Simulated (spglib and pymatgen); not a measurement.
Space group Immm (No. 71); a = 6.0996 Å, b = 8.6490 Å, c = 18.3070 Å, α = β = γ = 90.00°

| atom | site | symmetry | x | y | z |
|---|---|---|---|---|---|
| Ba | 4h | m2m | 0.0000 | 0.2354 | 0.5000 |
| Ba | 8l | m.. | 0.0000 | 0.2589 | 0.1609 |
| Dy | 2a | mmm | 0.0000 | 0.0000 | 0.0000 |
| Dy | 4i | mm2 | 0.0000 | 0.0000 | 0.3281 |
| Dy | 2d | mmm | 0.0000 | 0.5000 | 0.0000 |
| Mo | 4j | mm2 | 0.5000 | 0.0000 | 0.1659 |
| O | 4g | m2m | 0.0000 | 0.2468 | 0.0000 |
| O | 8l | m.. | 0.0000 | 0.2715 | 0.3299 |
| O | 8m | .m. | 0.2495 | 0.0000 | 0.4104 |
| O | 8m | .m. | 0.2706 | 0.0000 | 0.2400 |
| O | 8m | .m. | 0.2716 | 0.0000 | 0.0897 |

Primitive lattice vectors (Å):
```
-3.0498   4.3245   9.1535
 3.0498  -4.3245   9.1535
 3.0498   4.3245  -9.1535
```

Compute the reciprocal basis b1, b2, b3 (a_i·b_j = 2π δ_ij).

rows in 1/Å:
```
0.0000  0.7265  0.3432
1.0301  0.0000  0.3432
1.0301  0.7265  0.0000
```

Zone volume 0.5137 Å⁻³.

How many irreducible k-points remain of a Γ-centred 5×5×5 mesh, with time reversal?

27 of 125.

Structure: Materials Project mp-1228336, relaxed with DFT. (spglib and pymatgen; tolerance 0.01 Å.)
